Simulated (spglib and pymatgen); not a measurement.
Space group Pm-3m (No. 221); a = b = c = 4.474 Å, α = β = γ = 90.00°

```json
[
 {"atom": "Zr", "site": "3c", "symmetry": "4/mm.m", "x": "0.0000", "y": "0.5000", "z": "0.5000"},
 {"atom": "Tl", "site": "1a", "symmetry": "m-3m", "x": "0.0000", "y": "0.0000", "z": "0.0000"}
]
```

List all atoms of the conventional cell.

4 atoms, in fractional coordinates:

```csv
atom,x,y,z
Zr,0.0000,0.5000,0.5000
Zr,0.5000,0.0000,0.5000
Zr,0.5000,0.5000,0.0000
Tl,0.0000,0.0000,0.0000
```

Coordinates from mp-977585 of the Materials Project (computed, not measured). Worked out with spglib and pymatgen to 0.01 Å.
